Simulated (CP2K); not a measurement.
CP2K 2026.2, DFT, PBE, Gaussian and plane waves, DZVP-MOLOPT bases, GTH-PBE potentials: diamond-structure Si, atoms displaced (Si8), 8 atoms. Basis and mesh were picked for this test and aren't claimed converged.

```yaml
cell: 5.43, 5.43, 5.43 Å; 90, 90, 90°
distance_to_the_nearest_atom: 2.29 to 2.35 Å
SCF method: diagonalisation with mixing (no OT or OUTER_SCF section)
task: scf
basis: Si=DZVP-MOLOPT-SR-GTH-q4
GLOBAL/RUN_TYPE: ENERGY_FORCE
GLOBAL/PRINT_LEVEL: LOW
QS/METHOD: GPW
QS/EPS_DEFAULT: 1e-12
MGRID/CUTOFF: 280 Ry
MGRID/REL_CUTOFF: 50 Ry
SCF/SCF_GUESS: ATOMIC
SCF/EPS_SCF: 1e-06
SCF/MAX_SCF: 150
SCF/DIAGONALIZATION/ALGORITHM: STANDARD
SCF/MIXING/METHOD: BROYDEN_MIXING
SCF/MIXING/ALPHA: 0.4
SCF/MIXING/NBUFFER: 8
KPOINTS/SCHEME: MONKHORST-PACK 4 4 4
KPOINTS/GAMMA_CENTERED: T
GLOBAL/PREFERRED_DIAG_LIBRARY: ELPA (default)
SCF/MIXING/BETA: 0.5 (default)
MGRID/NGRIDS: 4 (default)
basis_functions: 104
```

Hardware: Intel Xeon 6 (Granite Rapids), 96 cores on 1 socket, 2 hardware threads a core, 3 L3 cache groups, 3 NUMA nodes.

Each time is the median wall time of two to five repeats, run one at a time on the otherwise empty machine; start-up is included. Unless noted, each process is bound to its own block of adjacent cores. The times hold for this build (conda-forge: MPICH, OpenMP, OpenBLAS, FFTW, ScaLAPACK, ELPA, COSMA, DBCSR on BLAS). Scratch files lie in a memory file system.

Started as
```bash
OMP_NUM_THREADS=1 mpirun -np 32 cp2k.psmp -i run.inp
```
(32 ranks, KPOINTS/PARALLEL_GROUP_SIZE = -1 (default)) it takes 2.6 s and 10 SCF steps.

Task: What happens to the run time with KPOINTS/PARALLEL_GROUP_SIZE = 0?

Result: About 4.1 s (3 runs within 1 %): 1.6× as long. The largest move is in dense diagonalisation and Cholesky (ELPA, syevd, cholesky): 0.28 s to 1.6 s. The own time of cp_cfm_heevd_base goes from 0.22 s to 1.4 s, most of the change. Launch, exit and the like take 1.2 s of the 2.6 s. Change in the result: energy equal as printed, forces (largest component) equal as printed.
